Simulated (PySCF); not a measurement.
Gas-phase reaction: InH2Cl ⇌ InCl + 2 H

Computed with PySCF and rigid-rotor harmonic-oscillator thermochemistry at 1 bar. † marks an energy on the PBE0/def2-TZVP geometry and frequencies. CCSD(T) freezes the core. Open shells (unrestricted): H (multiplicity 2); the rest are closed-shell singlets. In: scalar-relativistic def2 core potential, no spin-orbit coupling. InH2Cl: computed as isolated molecules; such fragments, hydroxides, amides, oligomers or adducts are transient or little studied in the gas. CCSD(T) isn't extrapolated to the basis-set limit; its ΔH°(298 K) is 352.8 kJ in def2-SVP and 368.0 kJ in def2-TZVPP. The harmonic model lacks anharmonicity and excited electronic states, which grow with temperature; levels with a mode under 35 cm⁻¹ are left out.

```json
[
 {"level": "CCSD(T)/def2-TZVPP†", "ΔE electronic, kJ": "390", "ΔH°(298 K), kJ": "368", "ΔS°(298 K), J/K": "202", "ΔG°(800 K), kJ": "202"},
 {"level": "M06-2X/def2-TZVP†", "ΔE electronic, kJ": "380", "ΔH°(298 K), kJ": "358", "ΔS°(298 K), J/K": "202", "ΔG°(800 K), kJ": "192"},
 {"level": "PBE/def2-TZVP†", "ΔE electronic, kJ": "361", "ΔH°(298 K), kJ": "339", "ΔS°(298 K), J/K": "202", "ΔG°(800 K), kJ": "173"},
 {"level": "PBE0/def2-SVP†", "ΔE electronic, kJ": "368", "ΔH°(298 K), kJ": "346", "ΔS°(298 K), J/K": "202", "ΔG°(800 K), kJ": "180"},
 {"level": "LDA/def2-TZVP†", "ΔE electronic, kJ": "434", "ΔH°(298 K), kJ": "411", "ΔS°(298 K), J/K": "202", "ΔG°(800 K), kJ": "245"}
]
```
ΔH° is lowest at PBE/def2-TZVP† and highest at LDA/def2-TZVP†. No reference value is set beside these.
